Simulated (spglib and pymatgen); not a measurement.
```cif
data_Ir2O12Sc2Sr4
_chemical_formula_sum 'Sr4 Sc2 Ir2 O12'
_space_group_name_H-M_alt 'C2/m'
_space_group_IT_number 12
_space_group_name_Hall '-C 2y'
_cell_length_a 9.77642
_cell_length_b 5.64192
_cell_length_c 5.70564
_cell_angle_alpha 90.000
_cell_angle_beta 125.485
_cell_angle_gamma 90.000
loop_
_atom_site_label
_atom_site_type_symbol
_atom_site_symmetry_multiplicity
_atom_site_Wyckoff_symbol
_atom_site_fract_x
_atom_site_fract_y
_atom_site_fract_z
_atom_site_occupancy
Sr1 Sr 4 i 0.25101 0.00000 0.25450 1
Sc1 Sc 2 b 0.00000 0.50000 0.00000 1
Ir1 Ir 2 c 0.50000 0.50000 0.50000 1
O1 O 4 i 0.25712 0.50000 0.20030 1
O2 O 8 j 0.02998 0.24416 0.28704 1
```

Question: List the strongest reflections for Cu Kα radiation (λ = 1.54184 Å).

Answer: Simulated powder pattern, Cu Kα, λ = 1.54184 Å (kinematic, ideal powder, no thermal factors, no anomalous dispersion; the 30 strongest lines at most, above 1 %, up to 2θ = 90°):

```tsv
2θ (°)	d (Å)	I/Imax (%)	hkl
19.10	4.646	28	(001)
19.17	4.629	24	(-2 0 1)
19.28	4.603	49	(110)
22.16	4.012	15	(-1 1 1)
31.36	2.853	48	(-2 0 2)
31.62	2.829	100	(111)
31.71	2.822	99	(-3 1 1)
31.72	2.821	49	(020)
37.11	2.422	14	(-3 1 2)
37.33	2.409	12	(-2 2 1)
37.45	2.401	9.7	(310)
45.20	2.006	63	(-2 2 2)
45.58	1.990	30	(400)
55.93	1.644	21	(-1 1 3)
56.10	1.640	22	(-5 1 3)
56.26	1.635	11	(202)
56.44	1.630	19	(131)
56.48	1.629	9.9	(-6 0 2)
56.50	1.629	20	(-3 3 1)
56.60	1.626	21	(420)
65.43	1.426	9.1	(-4 0 4)
66.04	1.415	18	(222)
66.24	1.411	18	(-6 2 2)
66.26	1.410	9.6	(040)
74.84	1.269	9.2	(-1 3 3)
74.98	1.267	9.2	(-5 3 3)
75.14	1.264	8.4	(-2 4 2)
75.40	1.261	8.6	(511)
75.54	1.259	8.6	(-7 1 1)
84.12	1.151	9.4	(440)
```

The structure is the DFT-relaxed one (GGA, GGA+U or r2SCAN) of Materials Project entry mp-10301. Analysis: spglib and pymatgen, 0.01 Å.
